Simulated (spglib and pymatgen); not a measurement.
# EuTl(MoO$_{4}$)$_{2}$: one structure

Consider the following.

```xyz
24
Lattice="6.3694 0.0000 0.0000 0.0000 6.3694 0.0000 0.0000 0.0000 9.6380" Properties=species:S:1:pos:R:3 pbc="T T T"
Eu     0.0000     0.0000     4.8190
Eu     3.1847     3.1847     0.0000
Tl     0.0000     0.0000     0.0000
Tl     3.1847     3.1847     4.8190
Mo     0.0000     3.1847     7.2285
Mo     3.1847     0.0000     7.2285
Mo     0.0000     3.1847     2.4095
Mo     3.1847     0.0000     2.4095
O      5.6742     1.9181     6.1546
O      4.4513     5.6742     6.1546
O      0.6952     4.4513     6.1546
O      1.9181     0.6952     6.1546
O      5.6742     4.4513     3.4834
O      4.4513     0.6952     3.4834
O      0.6952     1.9181     3.4834
O      1.9181     5.6742     3.4834
O      3.8799     1.2666     8.3024
O      5.1028     3.8799     8.3024
O      2.4895     5.1028     8.3024
O      1.2666     2.4895     8.3024
O      3.8799     5.1028     1.3356
O      5.1028     2.4895     1.3356
O      2.4895     1.2666     1.3356
O      1.2666     3.8799     1.3356
```

**Question.** Find the space group, the conventional cell and the occupied Wyckoff positions.

**Answer.** Tetragonal, point group 4/mmm, Pearson symbol tP24; the primitive cell holds 24 atoms. Sites, in one of the equivalent choices of origin:

Space group P4/nnc, origin choice 1 (No. 126); a = 6.369 Å, b = 6.369 Å, c = 9.638 Å, α = 90.00°, β = 90.00°, γ = 90.00°

| atom | site | symmetry | x | y | z |
|---|---|---|---|---|---|
| Eu | 2b | 422 | 0.0000 | 0.0000 | 0.5000 |
| Tl | 2a | 422 | 0.0000 | 0.0000 | 0.0000 |
| Mo | 4d | -4.. | 0.0000 | 0.5000 | 0.2500 |
| O | 16k | 1 | 0.3908 | 0.1989 | 0.1386 |

Coordinates from mp-510531 of the Materials Project (computed, not measured). (spglib and pymatgen; tolerance 0.01 Å.)
